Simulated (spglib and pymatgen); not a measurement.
A powder of K2NiF4 is tetragonal.

Simulated powder pattern, Cu Kα, λ = 1.54184 Å (kinematic, ideal powder, no thermal factors, no anomalous dispersion; the 18 strongest lines at most, above 1 %, up to 2θ = 90°):

```csv
2θ (°),I/Imax (%)
13.62,85
23.26,27
30.40,100
31.62,95
41.41,28
41.69,37
42.35,19
45.32,75
47.54,13
53.25,24
55.55,34
63.06,14
63.26,35
66.03,20
75.05,12
75.35,12
81.19,15
89.73,10
```

**Question.** Assign Miller indices and find the cell.

**Answer.** Centring I, a = 4.002 Å, b = 4.002 Å, c = 13.000 Å, α = 90.00°, β = 90.00°, γ = 90.00°. Lines: 13.62° (002), 23.26° (101), 30.40° (103), 31.62° (110), 41.41° (105), 41.69° (006), 42.35° (114), 45.32° (200), 47.54° (202), 53.25° (116), 55.55° (213), 63.06° (215), 63.26° (206), 66.03° (220), 75.05° (310), 75.35° (208), 81.19° (226), 89.73° (316). The structure behind the pattern has space group I4/mmm (No. 139); the lines alone need not fix it.

Coordinates from mp-556546 of the Materials Project (computed, not measured). Worked out with spglib and pymatgen to 0.01 Å.
